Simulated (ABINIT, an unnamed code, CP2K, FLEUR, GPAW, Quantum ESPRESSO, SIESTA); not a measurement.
# NbRu (P1, 2 atoms in the cell) computed with different codes at matched settings

Self-consistent single point.

```xyz
2
Lattice="3.1865 0.0000 0.0000 0.0000 3.1865 0.0000 0.0000 0.0000 3.1865" Properties=species:S:1:pos:R:3 pbc="T T T"
Nb    -0.0380     0.0404     0.0303
Ru     1.6312     1.5528     1.5629
```

All programs got the same cell, k-point mesh and kind of occupations (in the unnamed code's words: kpoints.mp_grid.grid = 8 8 8; scf.occupations.method = gaussian; scf.occupations.width = 0.136 eV); potentials, basis and cutoffs are each program's usual ones.

```json
[
 {"code": "CP2K", "model": "LDA (Pade form), GPW, DZVP-MOLOPT-SR-GTH basis, GTH-PADE potentials (GTH_POTENTIALS)", "pressure (GPa)": "-22.59", "largest force (eV/Å)": "0.116", "k-points": "260", "cutoff": "grid 500 Ry"},
 {"code": "SIESTA", "model": "LDA PW92, numerical atomic orbitals TZP, PseudoDojo LDA standard norm-conserving potentials (rewritten from UPF to PSML)", "pressure (GPa)": "-14.99", "largest force (eV/Å)": "0.268", "k-points": "296", "cutoff": "grid 400 Ry"},
 {"code": "GPAW", "model": "LDA (Perdew-Wang 92), GPAW PAW datasets LDA (gpaw-data 1.0.1)", "pressure (GPa)": "-14.71", "largest force (eV/Å)": "0.173", "k-points": "260", "cutoff": "600 eV"},
 {"code": "FLEUR", "model": "LDA (Perdew-Zunger), all-electron FLAPW (FLEUR), scalar-relativistic valence", "pressure (GPa)": "–", "largest force (eV/Å)": "0.233", "k-points": "260", "cutoff": "Kmax 4 1/bohr"},
 {"code": "ABINIT", "model": "LDA (PW92), norm-conserving pseudopotentials (PseudoDojo nc-sr-04 LDA standard)", "pressure (GPa)": "-13.44", "largest force (eV/Å)": "0.209", "k-points": "260", "cutoff": "1197 eV"},
 {"code": "Quantum ESPRESSO", "model": "LDA (PZ), GBRV 1.5 ultrasoft (LDA) pseudopotentials", "pressure (GPa)": "-13.89", "largest force (eV/Å)": "0.204", "k-points": "260", "cutoff": "40 Ry"},
 {"code": "unnamed code", "model": "LDA (PW92), PAW files made with PBE", "pressure (GPa)": "-13.79", "largest force (eV/Å)": "0.201", "k-points": "260", "cutoff": "420 eV"}
]
```

A dash marks a value that a program does not give, or that is left out as unsure.

The spread over the programs that give each value: pressure within 9.15 GPa; largest force within 0.152 eV/Å.

The starting cell comes from a database of computed structures (which also holds hypothetical and non-ambient phases and stackings), without a prior relaxation at this level. Its atoms were displaced at random from the sites of space group no. 221. On the unnamed code's run: Spin polarisation is off. In the base run, with a pressure of about -14 GPa the cell is away from its equilibrium volume at this level.

Task: Why do the programs differ, and what cannot be compared?

Result: Differences of this kind can come from the potentials, where these differ, and from what each basis and cutoff leave unconverged. The zero of total energies and Fermi levels follows the potentials and each program's conventions, so they are not compared here. CP2K and SIESTA use small atom-centred bases, whose incompleteness enters pressures, forces and empty levels differently from a plane-wave cutoff. FLEUR treats all electrons, but the usual bases taken here (sphere radii, linearisation, local orbitals, empty states) were not tested for convergence, so the values are no reference for the others. The unnamed code's pressure is given at a fixed set of plane waves, as the other plane-wave codes print theirs; with its correction for the finite basis it is -13.69 GPa. The same LDA comes in different parametrisations, which differ slightly. The programs reduce the same mesh by symmetry to different extents, which changes the work and not the result. In the pressure, CP2K (by 8.75) and SIESTA (by 1.15) lie more than 1 GPa from the median of the plane-wave programs. In the force vectors, CP2K (by 0.086) lies more than 0.08 eV/Å from the median of the plane-wave programs.

Left out of this page: Elk (not drawn, or without a comparable value).

The unnamed code is a quantum-chemistry and plane-wave program.

Keys are those of the unnamed code.
